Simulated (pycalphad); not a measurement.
Computed with pycalphad from the COST 507 light-alloy database (1999), at 1 atm. The data set is of 1999 and partly superseded. Amounts are mole fractions of atoms. Kinetics are ignored, which matters at the lower temperatures.

Question: Give the equilibrium state of Y-11.44Mg (wt.%) at 217 °C.

Answer: MGY_GAMMA, fraction 0.638, with 21.5 Mg wt.%; hcp, fraction 0.362, with 0.16 Mg wt.%.

Question: Give the equilibrium state of Y-11.44Mg (wt.%) at 817 °C.

Answer: bcc, fraction 0.935, with 10.9 Mg wt.%; MGY_GAMMA, fraction 0.065, with 21.6 Mg wt.%.

Database names, with the compositions (at.%) that they take in these runs: MGY_GAMMA: Y 50 Mg 50.
